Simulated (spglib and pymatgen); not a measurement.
Given:

```yaml
crystal:
  lattice:
    - [6.09925, 0.00000, 0.00000]
    - [0.00000, 8.54254, 0.00000]
    - [0.00000, 0.00000, 5.87063]
  atoms:
    - { symbol: La, position: [0.56168, 0.25000, 0.52076] }
    - { symbol: La, position: [0.43832, 0.75000, 0.47924] }
    - { symbol: La, position: [0.93832, 0.75000, 0.02076] }
    - { symbol: La, position: [0.06168, 0.25000, 0.97924] }
    - { symbol: Yb, position: [0.00000, 0.00000, 0.50000] }
    - { symbol: Yb, position: [0.50000, 0.00000, 0.00000] }
    - { symbol: Yb, position: [0.50000, 0.50000, 0.00000] }
    - { symbol: Yb, position: [0.00000, 0.50000, 0.50000] }
    - { symbol: O, position: [0.92740, 0.25000, 0.35934] }
    - { symbol: O, position: [0.07260, 0.75000, 0.64066] }
    - { symbol: O, position: [0.57260, 0.75000, 0.85934] }
    - { symbol: O, position: [0.42740, 0.25000, 0.14066] }
    - { symbol: O, position: [0.80966, 0.07589, 0.81058] }
    - { symbol: O, position: [0.19034, 0.92411, 0.18942] }
    - { symbol: O, position: [0.69034, 0.92411, 0.31058] }
    - { symbol: O, position: [0.30966, 0.07589, 0.68942] }
    - { symbol: O, position: [0.30966, 0.42411, 0.68942] }
    - { symbol: O, position: [0.69034, 0.57589, 0.31058] }
    - { symbol: O, position: [0.19034, 0.57589, 0.18942] }
    - { symbol: O, position: [0.80966, 0.42411, 0.81058] }
```

Q: Determine the space group and list the independent atoms.

A: Orthorhombic, point group mmm, Pearson symbol oP20; the primitive cell holds 20 atoms. Sites, in one of the equivalent choices of origin:

Space group Pnma (No. 62); a = 6.099 Å, b = 8.543 Å, c = 5.871 Å, α = 90.00°, β = 90.00°, γ = 90.00°

| atom | site | symmetry | x | y | z |
|---|---|---|---|---|---|
| La | 4c | .m. | 0.0617 | 0.2500 | 0.9792 |
| Yb | 4b | -1 | 0.0000 | 0.0000 | 0.5000 |
| O | 4c | .m. | 0.4274 | 0.2500 | 0.1407 |
| O | 8d | 1 | 0.1903 | 0.5759 | 0.1894 |

Structure: Materials Project mp-1189511, relaxed with DFT. (spglib and pymatgen; tolerance 0.01 Å.)
